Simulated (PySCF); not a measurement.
# Exercise with solution: chemical shift, span and skew from a shielding tensor

C2H6O2Si2, SMILES C1=CO[SiH2][SiH2]O1. Atoms are numbered in the order given.

```xyz
12

C      0.6605     0.1238     1.6658
C     -0.6605    -0.1238     1.6658
O     -1.4811    -0.2775     0.5842
Si    -1.1568     0.1823    -1.0127
Si     1.1568    -0.1823    -1.0127
O      1.4811     0.2775     0.5842
H      1.1807     0.2349     2.6203
H     -1.1807    -0.2349     2.6203
H     -2.0165    -0.6599    -1.8849
H     -1.5033     1.6192    -1.2260
H      1.5033    -1.6192    -1.2260
H      2.0165     0.6599    -1.8849
```
Charge 0, spin multiplicity 1.

Geometry optimised at B3LYP-D3(BJ)/def2-SVP. This is a generated structure with no PubChem entry under its InChIKey; it may be hypothetical.

GIAO shieldings from B3LYP/pcSseg-1 run with PySCF, non-relativistic, no solvent. The symmetric part of the tensor of C1 has the principal values -46.9, 79.1, 103.2 ppm. The same nucleus in TMS has σ = 181.3 ppm at this level (PySCF, at its B3LYP-D3(BJ)/def2-TZVP geometry).

Task: Work out the isotropic shielding, the ¹³C shift against TMS, the span and the skew.

Result: 
σ(iso) = (σ11 + σ22 + σ33)/3 = 45.1 ppm. δ = σ(ref) − σ(iso) = 181.3 − (45.1) = 136.2 ppm.
Span Ω = σ33 − σ11 = 150.1 ppm. Skew κ = 3(σ(iso) − σ22)/Ω = -0.68. Tumbling in solution averages the tensor to δ; in a static solid the shielding alone would spread this spin-1/2 line over Ω.
